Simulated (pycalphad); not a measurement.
# Phase fractions of Al-5.94Sn-0.26Zn (at.%)

All values are pycalphad results on the COST 507 light-alloy database (1999) (1 atm), not direct measurements. These are 1990s assessments: newer ones move some temperatures and phases. Amounts are mole fractions of atoms.

```tsv
T (K)	LIQUID	FCC_A1	BCT_A5
920	1.000	-	-
880	[?]	[?]	-
840	0.115	0.885	-
800	[?]	[?]	-
760	0.078	0.922	-
720	0.072	0.928	-
680	0.068	0.932	-
640	0.065	0.935	-
600	0.063	0.937	-
560	0.062	0.938	-
520	0.061	0.939	-
480	-	0.940	0.060
440	-	0.940	0.060
400	-	0.940	0.060
360	-	0.941	0.059
```

Q: Fill in the missing entries.

A: 
- 880, LIQUID: 0.456
- 880, FCC_A1: 0.544
- 800, LIQUID: 0.088
- 800, FCC_A1: 0.912

FCC_A1 is fcc; BCT_A5 is bct (Sn).
